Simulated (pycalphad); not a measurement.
Computed with pycalphad from the COST 507 light-alloy database (1999), at 1 atm. The database dates from 1999; later assessments differ in places, in temperatures and in the compounds included. Kinetics are ignored, which matters at the lower temperatures.

Problem. How does the equilibrium phase assembly of Mg-3.664Al-3.666Cu (wt.%) change on cooling from 1050 K to 350 K?

Solution. 
```tsv
T (K)	phases above	phases below
893.0	liquid	hcp + liquid
796.4	hcp + liquid	hcp + LAVES_C15 + liquid
790.9	hcp + LAVES_C15 + liquid	hcp + LAVES_C15
729.9	hcp + LAVES_C15	hcp + LAVES_C15 + LAVES_C36
719.7	hcp + LAVES_C15 + LAVES_C36	hcp + LAVES_C36
571.3	hcp + LAVES_C36	hcp + LAVES_C36 + QPHASE
```
Changes were sought between steps of 25 K, so a narrower field can be missed.

Database names, with the compositions (at.%) that they take in these runs: LAVES_C15: Cu 37 Mg 33 Al 29; LAVES_C36: Al 34-36 Mg 33 Cu 30-33; QPHASE: Al 44 Mg 38 Cu 19.
